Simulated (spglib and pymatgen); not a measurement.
```cif
data_Ir6Nb2
_chemical_formula_sum 'Nb2 Ir6'
_space_group_name_H-M_alt 'P63/mmc'
_space_group_IT_number 194
_space_group_name_Hall '-P 6c 2c'
_cell_length_a 5.56532
_cell_length_b 5.56532
_cell_length_c 4.46542
_cell_angle_alpha 90.000
_cell_angle_beta 90.000
_cell_angle_gamma 120.000
loop_
_atom_site_label
_atom_site_type_symbol
_atom_site_symmetry_multiplicity
_atom_site_Wyckoff_symbol
_atom_site_fract_x
_atom_site_fract_y
_atom_site_fract_z
_atom_site_occupancy
Nb1 Nb 2 d 0.66667 0.33333 0.25000 1
Ir1 Ir 6 h 0.16364 0.32729 0.25000 1
```

Q: Decompose the zone-centre vibrations into irreducible representations and say which are IR or Raman active.

A: Point group 6/mmm, 8 atoms in the primitive cell, 24 modes. Γ = A1g + A2g + 2B1g + E1g + 3E2g + 2A2u + B1u + B2u + 3E1u + E2u. Acoustic: A2u + E1u. IR active: A2u + 2E1u. Raman active: A1g + E1g + 3E2g. Silent: A2g + 2B1g + B1u + B2u + E2u. (Labels as in phonopy's character tables, standard setting.)

Q: Can this crystal be polar, piezoelectric or chiral, and how many independent tensor components has it?

A: 
| Property | Value |
|---|---|
| Point group | 6/mmm |
| Centre of inversion | yes |
| Chiral (Sohncke) group | no |
| Spontaneous polarisation | forbidden |
| Dielectric tensor | 2 independent; non-zero ε11, ε22, ε33 |
| Piezoelectric tensor | all zero |
| Elastic tensor | 5 independent; non-zero C11, C12, C13, C22, C23, C33, C44, C55, C66 |

(Cartesian frame: a along x, b in the xy plane; Voigt indices.)

Structure: Materials Project mp-1186231, relaxed with DFT. (spglib and pymatgen; tolerance 0.01 Å.)
